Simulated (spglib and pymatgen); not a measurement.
## Zr3N2 in R-3c

```cif
data_N12Zr18
_chemical_formula_sum 'Zr18 N12'
_space_group_name_H-M_alt 'R-3c :H'
_space_group_IT_number 167
_space_group_name_Hall '-R 3 2"c'
_cell_length_a 5.65025
_cell_length_b 5.65025
_cell_length_c 15.70790
_cell_angle_alpha 90.000
_cell_angle_beta 90.000
_cell_angle_gamma 120.000
loop_
_atom_site_label
_atom_site_type_symbol
_atom_site_symmetry_multiplicity
_atom_site_Wyckoff_symbol
_atom_site_fract_x
_atom_site_fract_y
_atom_site_fract_z
_atom_site_occupancy
Zr1 Zr 18 e 0.32520 0.32520 0.25000 1
N1 N 12 c 0.00000 0.00000 0.16148 1
```

**Question.** Do the factor-group analysis of the Γ-point phonons.

**Answer.** Point group -3m, 10 atoms in the primitive cell, 30 modes. Γ = 2A1g + 3A2g + 5Eg + 2A1u + 3A2u + 5Eu. Acoustic: A2u + Eu. IR active: 2A2u + 4Eu. Raman active: 2A1g + 5Eg. Silent: 3A2g + 2A1u. (Labels as in phonopy's character tables, standard setting.)

Structure: Materials Project mp-866083, relaxed with DFT. (spglib and pymatgen; tolerance 0.01 Å.)
